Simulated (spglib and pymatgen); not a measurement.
# KAu$_{5}$: one structure

An unreduced description of a crystal follows.

```yaml
crystal:
  lattice:
    - [-4.78843, -1.16102, 5.38895]
    - [-2.49190, 0.66850, -5.12076]
    - [2.93827, -2.91992, -1.81103]
  atoms:
    - { symbol: Au, position: [0.82834, 0.16687, 0.11185] }
    - { symbol: Au, position: [0.66167, 0.83353, 0.44519] }
    - { symbol: Au, position: [0.99501, 0.50020, 0.77852] }
    - { symbol: Au, position: [0.32834, 0.66687, 0.61185] }
    - { symbol: Au, position: [0.82834, 0.66687, 0.11185] }
    - { symbol: K, position: [0.32834, 0.16687, 0.11185] }
```

Problem. Find the space group, the conventional cell and the occupied Wyckoff positions.

Solution. Hexagonal, point group 6/mmm, Pearson symbol hP6; the primitive cell holds 6 atoms. Sites, in one of the equivalent choices of origin:

Space group P6/mmm (No. 191); a = 5.7340 Å, b = 5.7340 Å, c = 4.5210 Å, α = 90.00°, β = 90.00°, γ = 120.00°

| atom | site | symmetry | x | y | z |
|---|---|---|---|---|---|
| K | 1a | 6/mmm | 0.0000 | 0.0000 | 0.0000 |
| Au | 2c | -6m2 | 0.3333 | 0.6667 | 0.0000 |
| Au | 3g | mmm | 0.5000 | 0.5000 | 0.5000 |

Coordinates from mp-1298 of the Materials Project (computed, not measured). By spglib and pymatgen, symprec 0.01 Å.
